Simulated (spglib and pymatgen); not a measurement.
**NaTi5Se8 structure problem**

Space group C2/m (No. 12); a = 18.967 Å, b = 3.641 Å, c = 9.041 Å, α = 90.00°, β = 104.93°, γ = 90.00°

```json
[
 {"atom": "Na", "site": "2d", "symmetry": "2/m", "x": "0.0000", "y": "0.5000", "z": "0.5000"},
 {"atom": "Ti", "site": "2a", "symmetry": "2/m", "x": "0.0000", "y": "0.0000", "z": "0.0000"},
 {"atom": "Ti", "site": "4i", "symmetry": "m", "x": "0.3497", "y": "0.0000", "z": "0.0161"},
 {"atom": "Ti", "site": "4i", "symmetry": "m", "x": "0.2904", "y": "0.0000", "z": "0.6487"},
 {"atom": "Se", "site": "4i", "symmetry": "m", "x": "0.0745", "y": "0.5000", "z": "0.1713"},
 {"atom": "Se", "site": "4i", "symmetry": "m", "x": "0.0821", "y": "0.0000", "z": "0.8062"},
 {"atom": "Se", "site": "4i", "symmetry": "m", "x": "0.1603", "y": "0.0000", "z": "0.4962"},
 {"atom": "Se", "site": "4i", "symmetry": "m", "x": "0.2386", "y": "0.0000", "z": "0.1556"}
]
```

Q: List the strongest reflections for Cu Kα radiation (λ = 1.54184 Å).

A: Simulated powder pattern, Cu Kα, λ = 1.54184 Å (kinematic, ideal powder, no thermal factors, no anomalous dispersion; the 30 strongest lines at most, above 1 %, up to 2θ = 90°):

```
2θ (°)  d (Å)  I/Imax (%)       hkl
------  -----  ----------  --------
9.65    9.163          19     (200)
10.13   8.736          31     (001)
12.06   7.337          25  (-2 0 1)
26.49   3.365         8.0  (-1 1 1)
30.70   2.912          24     (003)
31.11   2.875          48  (-6 0 2)
31.64   2.828         100     (311)
32.95   2.718          56  (-3 1 2)
33.48   2.676          22     (601)
36.75   2.446          16  (-6 0 3)
37.51   2.397          27     (312)
39.40   2.287          40  (-3 1 3)
40.15   2.246          20     (602)
41.57   2.172         7.4  (-7 1 1)
44.34   2.043         9.5  (-6 0 4)
45.26   2.003          11     (313)
47.53   1.913          13  (-3 1 4)
50.02   1.823          51  (-9 1 1)
50.11   1.820          29     (020)
53.28   1.719         8.0  (-6 0 5)
54.32   1.689          16     (314)
56.88   1.619          14  (-3 1 5)
59.19   1.561         8.5  (-9 1 4)
59.93   1.544         7.5     (023)
60.17   1.538          14  (-6 2 2)
61.62   1.505         7.3     (621)
63.94   1.456         9.7     (006)
66.07   1.414         8.5     (622)
84.18   1.150          11  (-9 1 7)
85.38   1.137         8.6     (026)
```

Coordinates from mp-977244 of the Materials Project (computed, not measured). (spglib and pymatgen; tolerance 0.01 Å.)
